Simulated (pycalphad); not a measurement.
All values are pycalphad results on the COST 507 light-alloy database (1999) (1 atm), not direct measurements. The data set is of 1999 and partly superseded. Amounts are mole fractions of atoms.

Give the equilibrium state of Sn-16.1Zr (at.%) at 1027 °C.


```
T = 1300.00 K, P = 101325 Pa, N = 1 mol of atoms
G = -125313 J/mol, H = 2447 J/mol, S = 98.28 J/(mol K)  (SER reference)
chemical potentials (J/mol): Sn -106591, Zr -222878
phase             fraction      x(Sn)      x(Zr)
LIQUID              0.7494     0.8966     0.1034
SN2ZR               0.2506     0.6667     0.3333
```

Give the equilibrium state of Sn-16.1Zr (at.%) at 227 °C.

bct (Sn), fraction 0.517, with no Zr at.%; SN2ZR, fraction 0.483, with 33.3 Zr at.%.

Database names, with the compositions (at.%) that they take in these runs: SN2ZR: Sn 67 Zr 33. An entry "none" or "no" means that the model of the phase leaves that element out.
